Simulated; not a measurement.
Potential energy curve for SiH (cation, charge +1), singlet.

Levels: RKS-PBE = restricted PBE/aug-cc-pVTZ; FCI = full CI/aug-cc-pVTZ, frozen core; NEVPT4(SD) = FIC NEVPT4(SD) on CASSCF(4,5)/aug-cc-pVTZ, frozen core run with an electronic-structure code.

Total energies in hartree (comparable only within one method and basis):

```json
[
 {"R / Å": "1.24", "RKS-PBE": "-289.50658", "FCI": "-289.22471", "NEVPT4(SD)": "-289.22139"},
 {"R / Å": "1.32", "RKS-PBE": "-289.52693", "FCI": "-289.24407", "NEVPT4(SD)": "-289.24073"},
 {"R / Å": "1.37", "RKS-PBE": "-289.53505", "FCI": "-289.25150", "NEVPT4(SD)": "-289.24815"},
 {"R / Å": "1.44", "RKS-PBE": "-289.54189", "FCI": "-289.25735", "NEVPT4(SD)": "-289.25398"},
 {"R / Å": "1.45", "RKS-PBE": "-289.54251", "FCI": "-289.25782", "NEVPT4(SD)": "-289.25445"},
 {"R / Å": "1.52", "RKS-PBE": "-289.54479", "FCI": "-289.25909", "NEVPT4(SD)": "-289.25570"},
 {"R / Å": "1.58", "RKS-PBE": "-289.54440", "FCI": "-289.25786", "NEVPT4(SD)": "-289.25446"},
 {"R / Å": "1.61", "RKS-PBE": "-289.54355", "FCI": "-289.25661", "NEVPT4(SD)": "-289.25320"},
 {"R / Å": "1.65", "RKS-PBE": "-289.54188", "FCI": "-289.25441", "NEVPT4(SD)": "-289.25100"},
 {"R / Å": "1.77", "RKS-PBE": "-289.53400", "FCI": "-289.24514", "NEVPT4(SD)": "-289.24171"},
 {"R / Å": "1.86", "RKS-PBE": "-289.52621", "FCI": "-289.23653", "NEVPT4(SD)": "-289.23308"},
 {"R / Å": "2.07", "RKS-PBE": "-289.50519", "FCI": "-289.21459", "NEVPT4(SD)": "-289.21113"},
 {"R / Å": "2.30", "RKS-PBE": "-289.48151", "FCI": "-289.19185", "NEVPT4(SD)": "-289.18840"},
 {"R / Å": "2.54", "RKS-PBE": "-289.45888", "FCI": "-289.17254", "NEVPT4(SD)": "-289.16916"},
 {"R / Å": "2.71", "RKS-PBE": "-289.44479", "FCI": "-289.16212", "NEVPT4(SD)": "-289.15882"},
 {"R / Å": "3.06", "RKS-PBE": "-289.42124", "FCI": "-289.14821", "NEVPT4(SD)": "-289.14514"},
 {"R / Å": "3.32", "RKS-PBE": "-289.40818", "FCI": "-289.14270", "NEVPT4(SD)": "-289.13979"},
 {"R / Å": "3.77", "RKS-PBE": "-289.39281", "FCI": "-289.13836", "NEVPT4(SD)": "—"},
 {"R / Å": "4.12", "RKS-PBE": "-289.38557", "FCI": "-289.13708", "NEVPT4(SD)": "—"},
 {"R / Å": "4.58", "RKS-PBE": "-289.38013", "FCI": "-289.13638", "NEVPT4(SD)": "—"},
 {"R / Å": "5.35", "RKS-PBE": "-289.37675", "FCI": "-289.13601", "NEVPT4(SD)": "—"},
 {"R / Å": "6.10", "RKS-PBE": "-289.37642", "FCI": "-289.13590", "NEVPT4(SD)": "—"}
]
```

A dash means that the run gave no value there, or that the column was ended at a point which the program doubted or which failed a test of continuity chosen for this set; such a test can also cut sound points.

The restricted form behind RKS-PBE keeps the bonding electrons paired and can't separate into open-shell fragments.
